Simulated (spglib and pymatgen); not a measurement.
## PrPt₂: a form to analyse

```yaml
crystal:
  lattice:
    - [0.00000, 3.89541, 3.89541]
    - [3.89541, 0.00000, 3.89541]
    - [3.89541, 3.89541, 0.00000]
  atoms:
    - { symbol: Pr, position: [0.25000, 0.25000, 0.25000] }
    - { symbol: Pr, position: [0.00000, 0.00000, 0.00000] }
    - { symbol: Pt, position: [0.62500, 0.12500, 0.62500] }
    - { symbol: Pt, position: [0.62500, 0.62500, 0.62500] }
    - { symbol: Pt, position: [0.12500, 0.62500, 0.62500] }
    - { symbol: Pt, position: [0.62500, 0.62500, 0.12500] }
```

Give the reciprocal lattice vectors (with 2π) and the volume of the Brillouin zone.

rows in 1/Å:
```
-0.8065   0.8065   0.8065
 0.8065  -0.8065   0.8065
 0.8065   0.8065  -0.8065
```

Zone volume 2.098 Å⁻³.

How many irreducible k-points remain of a Γ-centred 10×10×10 mesh, with time reversal?

47 of 1000.

Which high-symmetry points and path would a band plot use?

Several could match; the one computed here: the path of Hinuma et al. (seekpath, lattice type cF2): Γ–X, X–U, K–Γ, Γ–L, L–W, W–X.

```tsv
point	k1	k2	k3
Γ	0.0000	0.0000	0.0000
X	0.5000	0.0000	0.5000
U	0.6250	0.2500	0.6250
K	0.3750	0.3750	0.7500
L	0.5000	0.5000	0.5000
W	0.5000	0.2500	0.7500
```

The structure is the DFT-relaxed one (GGA, GGA+U or r2SCAN) of Materials Project entry mp-1061. By spglib and pymatgen, symprec 0.01 Å.
